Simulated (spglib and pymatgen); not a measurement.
Space group Fd-3m, origin choice 1 (No. 227); a = b = c = 7.7095 Å, α = β = γ = 90.00°

| atom | site | symmetry | x | y | z |
|---|---|---|---|---|---|
| La | 8b | -43m | 0.5000 | 0.5000 | 0.5000 |
| Ir | 16c | .-3m | 0.1250 | 0.1250 | 0.1250 |

### Question
Decompose the zone-centre vibrations into irreducible representations and say which are IR or Raman active.

### Answer
Point group m-3m, 6 atoms in the primitive cell, 18 modes. Γ = T2g + A2u + Eu + 3T1u + T2u. Acoustic: T1u. IR active: 2T1u. Raman active: T2g. Silent: A2u + Eu + T2u. (Labels as in phonopy's character tables, standard setting.)

Structure: Materials Project mp-1463, relaxed with DFT. Worked out with spglib and pymatgen to 0.01 Å.
